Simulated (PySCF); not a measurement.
Gas-phase reaction: 4 SnCl₃ + SnH₄ ⇌ 2 SnH₂ + 3 SnCl₄

Energies from PySCF (xtb for GFN2), thermal terms from the rigid-rotor harmonic-oscillator model, ideal gas at 1 bar. † marks an energy on the PBE0/def2-TZVP geometry and frequencies; other levels use their own. Open shells (unrestricted): SnCl₃ (multiplicity 2); the rest are closed-shell singlets. GFN2 has no spin-polarisation term. Sn: scalar-relativistic def2 core potential, no spin-orbit coupling. SnCl₃, SnH₂: computed as isolated molecules; such fragments, hydroxides, amides, oligomers or adducts are transient or little studied in the gas.

BLYP/def2-TZVP† gives ΔH°(298 K) = 1 kJ.

Q: What do LDA/def2-TZVP†, PBE0/def2-QZVP†, GFN2-xTB give?

A: LDA/def2-TZVP†: -25 kJ; PBE0/def2-QZVP†: -39 kJ; GFN2-xTB: 122 kJ. For scale, ΔH°(298 K) is 1 kJ at this level, -86 kJ at ωB97M-V/def2-TZVP†, and runs from -124 to 122 kJ over the 17 levels computed.
